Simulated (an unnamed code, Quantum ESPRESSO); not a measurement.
## One structure in several programs: CoIr (P1, 2 atoms in the cell)

Self-consistent single point, at a second geometry (lattice scaled by 0.98). First geometry:

```
CELL_PARAMETERS angstrom
      2.67464     0.00000     0.00000
     -1.33732     2.31631     0.00000
      0.00000     0.00000     4.10252
ATOMIC_POSITIONS crystal
  Co 0.99412 0.00164 0.98829
  Ir 0.67255 0.33169 0.51171
```
Moments meant for the start (each program seeds them in its own way; μB, in the order of the atoms Co Ir): 3.0 0.0.

Shared settings, as the unnamed code writes them: kpoints.mp_grid.grid = 9 9 5; scf.occupations.method = gaussian; scf.occupations.width = 0.2 eV. Potentials and cutoffs stand in the table.

```json
[
 {"code": "unnamed code", "model": "LDA (PW92), PAW files made with PBE", "ΔF from the first geometry (meV/atom)": "-15.3", "pressure (GPa)": "6.08", "largest force (eV/Å)": "1.350", "size of the net moment (μB/atom)": "0.60", "cutoff": "default"},
 {"code": "Quantum ESPRESSO", "model": "LDA (PZ), GBRV 1.5 ultrasoft (LDA) pseudopotentials", "ΔF from the first geometry (meV/atom)": "-8.2", "pressure (GPa)": "7.13", "largest force (eV/Å)": "1.402", "size of the net moment (μB/atom)": "0.72", "cutoff": "50 Ry"}
]
```

For Quantum ESPRESSO (by 0.5 GPa) the energy change implies a higher mean pressure, against the two pressures, than for the other programs: a sign of finite-basis (Pulay) stress.

On the unnamed code's run: spin-orbit coupling is off. With one magnetic atom in the cell only a parallel order is possible.

The spread over the programs that give each value: ΔF from the first geometry within 7.1 meV/atom; pressure within 1.05 GPa; largest force within 0.052 eV/Å; size of the net moment within 0.12 μB/atom.

The unnamed code's pressure is given at a fixed set of plane waves, as the other plane-wave codes print theirs; with its correction for the finite basis it is 6.18 GPa. The same LDA comes in different parametrisations, which differ slightly.

The starting cell comes from a database of computed structures (which also holds hypothetical and non-ambient phases and stackings), without a prior relaxation at this level. Its atoms were displaced at random from the sites of space group no. 187. For this run, on top of that: lattice scaled by 0.98.

Keys are those of the unnamed code.
